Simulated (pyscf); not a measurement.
Structures and frequencies: ωB97X-D3(BJ)/def2-SVP in PySCF. Correlated levels are frozen-core, on RHF or UHF. ΔMP2 is the change of the MP2 total energy from the triple- to the quadruple-zeta basis.

Task: Estimate by transition-state theory (the high-pressure limit) the rate constant of GeH₂ [singlet] + H₃C–OH → H₃C–GeH₂–OH (singlet surface; C–O broken, C–Ge, Ge–O formed) at 600 K, with CCSD(T)/def2-TZVPP + ΔMP2(QZVPP) energies (ideal gas, 1 atm, RRHO with modes under 100 cm⁻¹ raised to 100, one conformer, R ln 2 for rigid chiral ones; no tunnelling).

Result: The electronic barrier is 31.2 kcal/mol and the thermal terms add +20.6, so ΔG‡ = 51.8 kcal/mol. With k_BT/h = 1.25e+13 s⁻¹ and RT = 1.192 kcal/mol, and a volume of 8.18e-20 cm³ per molecule at 1 atm, k = 1.4e-25 cm³ molecule⁻¹ s⁻¹. The product is born with the 100 kcal/mol of the reverse barrier and needs collisions to keep. Wigner's tunnelling factor for 773i cm⁻¹ would be 1.14. A shift of 1 kcal/mol in the barrier changes k by a factor 2.3. On the reactant side the descent ends in an adduct with a Ge–O contact, 19.7 kcal/mol under the separated species and 53.4 kcal/mol under the saddle at ωB97X-D3(BJ)/def2-TZVP. What is counted as formed (Ge–O) is already present as a longer contact in the reactant adduct; forming that adduct is a step of its own. At ωB97X-D3(BJ) the barrier from the zero used here is 33.8 kcal/mol. From the product side, CH₃• + HO–GeH₂• lies, by one bond made or cut, 15.5 kcal/mol under this saddle at ωB97M-D3(BJ). This is the saddle that the search found; another between the same sides may lie lower. One closed-shell reference is unstable to symmetry breaking; treat the single-reference values with care. The CCSD(T) − MP2 part came from the unnamed code, without density fitting, on the same reference. The frozen core leaves the outer d or s,p core shells of the metals and heavy elements correlated in the MP2 and CC values, and def2-TZVPP describes them poorly, which can shift differences by a few kcal/mol. Elements up to Kr have no core potential and no relativistic terms here.
